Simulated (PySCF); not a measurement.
Gas-phase reaction: Si(CH3)4 + 2 C2H5 = (CH3)2SiH2 + 2 C3H7 (n-propyl)

Energies from PySCF, thermal terms from the rigid-rotor harmonic-oscillator model, ideal gas at 1 bar. S°(298 K) at PBE0/def2-TZVP differs from the NASA 1993 table for C2H5 (+9 J/mol/K); whether the harmonic model or the table's entry is off was not settled. † marks an energy on the PBE0/def2-TZVP geometry and frequencies; other levels use their own. MP2 freezes the core. Open shells (unrestricted): C2H5 (multiplicity 2), C3H7 (n-propyl) (multiplicity 2); the rest are closed-shell singlets. No R ln 2 is added for the mirror-image form of C3H7 (n-propyl). MP2 isn't extrapolated to the basis-set limit; its ΔH°(298 K) is 68.7 kJ in def2-SVP and 89.3 kJ in def2-TZVPP. The harmonic model lacks anharmonicity and excited electronic states, which grow with temperature; levels with a mode under 35 cm⁻¹ are left out. Internal rotation in Si(CH3)4, C2H5, (CH3)2SiH2, C3H7 (n-propyl) is treated as a harmonic vibration of one conformer, which makes the entropy rough.

| level | ΔE electronic, kJ | ΔH°(298 K), kJ | ΔS°(298 K), J/K | ΔG°(1400 K), kJ |
|---|---|---|---|---|
| HF/def2-TZVP† | 72 | 70 | 4 | 72 |
| MP2/def2-SVP† | 71 | 69 | 4 | 71 |
| MP2/def2-TZVPP† | 92 | 89 | 4 | 92 |
| PBE/def2-SVP | 71 | 69 | 2 | 75 |
| PBE0/def2-SVP† | 73 | 70 | 4 | 73 |
ΔH° is lowest at MP2/def2-SVP† and highest at MP2/def2-TZVPP†. No reference value is set beside these.
